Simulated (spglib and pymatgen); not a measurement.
Simulated powder pattern, Cu Kα1, λ = 1.54056 Å (kinematic, ideal powder, no thermal factors, no anomalous dispersion; the 14 strongest lines at most, above 1 %, up to 2θ = 90°):

```json
[
 {"2θ (°)": "12.40", "I/Imax (%)": "45"},
 {"2θ (°)": "15.54", "I/Imax (%)": "100"},
 {"2θ (°)": "23.04", "I/Imax (%)": "27"},
 {"2θ (°)": "23.70", "I/Imax (%)": "30"},
 {"2θ (°)": "24.03", "I/Imax (%)": "39"},
 {"2θ (°)": "24.95", "I/Imax (%)": "31"},
 {"2θ (°)": "25.88", "I/Imax (%)": "77"},
 {"2θ (°)": "29.43", "I/Imax (%)": "24"},
 {"2θ (°)": "29.48", "I/Imax (%)": "40"},
 {"2θ (°)": "29.80", "I/Imax (%)": "17"},
 {"2θ (°)": "33.03", "I/Imax (%)": "22"},
 {"2θ (°)": "33.09", "I/Imax (%)": "47"},
 {"2θ (°)": "33.74", "I/Imax (%)": "17"},
 {"2θ (°)": "34.33", "I/Imax (%)": "18"}
]
```

Task: To which candidate does the pattern belong?
A. K2CoH2(SeO5)2, P-1 (No. 2), a = 5.4836 Å, b = 6.6417 Å, c = 7.6715 Å, α = 108.58°, β = 95.52°, γ = 104.96°
B. K2CoP2H6O8, C2/m (No. 12), a = 12.8305 Å, b = 5.3663 Å, c = 7.4677 Å, α = γ = 90.00°, β = 114.92°
C. KErHSe2O9, P-1 (No. 2), a = 5.7617 Å, b = 8.6122 Å, c = 9.4036 Å, α = 70.29°, β = 84.26°, γ = 74.65°
D. K2PH3SeO8, Pc (No. 7), a = 7.3957 Å, b = 7.6028 Å, c = 9.7047 Å, α = γ = 90.00°, β = 128.87°

Result: A, K2CoH2(SeO5)2, P-1 (No. 2), a = 5.4836 Å, b = 6.6417 Å, c = 7.6715 Å, α = 108.58°, β = 95.52°, γ = 104.96°

Other candidates: K2PH3SeO8, DFT-relaxed, Materials Project mp-1211877; K2CoP2H6O8, DFT-relaxed, Materials Project mp-1188582; KErHSe2O9, DFT-relaxed, Materials Project mp-722310.

Coordinates from mp-690515 of the Materials Project (computed, not measured). By spglib and pymatgen, symprec 0.01 Å.
